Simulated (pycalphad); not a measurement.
All values are pycalphad results on the COST 507 light-alloy database (1999) (1 atm), not direct measurements. These are 1990s assessments: newer ones move some temperatures and phases. Phase fractions are per mole of atoms. Diffusion is slow at the low end, where real alloys seldom reach equilibrium.

### Question
Give the equilibrium state of Al-15.1Zn (at.%) at 587 °C.

### Answer
fcc, fraction 0.503, with 8.6 Zn at.%; liquid, fraction 0.497, with 21.7 Zn at.%.

### Question
Give the equilibrium state of Al-15.1Zn (at.%) at 147 °C.

### Answer
fcc, fraction 0.877, with 3.3 Zn at.%; hcp (Zn), fraction 0.123, with 99.72 Zn at.%.
